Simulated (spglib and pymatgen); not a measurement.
# SnAsF7: a form to analyse

This cell was written in a non-standard basis with a shifted origin.

```
SnAsF7
1.0
    4.67462     2.69890     5.72201
   -4.67462     2.69890     5.72201
    0.00000    -5.39779     5.72201
As F Sn
3 21 3
Cartesian
  0.61401   0.85251  14.45380
  0.61401   0.85250   4.18628
  0.61401   0.85245   9.32001
 -0.10004   2.11810   5.18483
 -0.64332   1.57265   8.29005
 -2.60750  -1.83201   7.73318
 -0.84433   0.88713   3.14545
  1.86639   0.12367  10.34997
  3.83029  -1.88113   9.77256
  0.61897   2.30144  10.34997
  1.31315  -0.42785   3.14545
  0.61897  -0.59653   8.29005
 -0.64332   0.13225  10.34997
 -0.10004  -0.41319  13.45519
 -0.22396  -3.09393   6.45900
 -2.38471  -1.84642  12.18107
 -3.36147  -0.56614   9.77256
 -3.30140  -3.09207   9.77256
  4.45071   2.10002   6.45900
 -0.12505   2.10366  13.45519
  1.37322  -3.29972   8.86746
  1.86639   1.58123   8.29005
 -0.12505  -0.39876   5.18483
  2.06712   0.83801   5.18483
  2.87190  -1.84642  12.18107
 -2.85227   1.45843   6.45900
  1.82240  -2.45235   6.45900
```

**Question.** What is the symmetry of this crystal? Give space group, standard cell and sites.

**Answer.** Trigonal, point group 32, Pearson symbol hR27; the primitive cell holds 27 atoms. Sites, in one of the equivalent choices of origin:

Space group R32, hexagonal axes (No. 155); a = 9.3492 Å, b = 9.3492 Å, c = 17.1660 Å, α = 90.00°, β = 90.00°, γ = 120.00°

```tsv
atom	site	symmetry	x	y	z
Sn	9e	.2	0.2585	0.2585	0.5000
As	6c	3.	0.0000	0.0000	0.2991
As	3a	32	0.0000	0.0000	0.0000
F	9e	.2	0.8207	0.8207	0.5000
F	18f	1	0.1538	0.1581	0.3597
F	18f	1	0.0900	0.1790	0.0600
F	18f	1	0.1563	0.0018	0.2409
```

Coordinates from mp-27405 of the Materials Project (computed, not measured). Analysis: spglib and pymatgen, 0.01 Å.
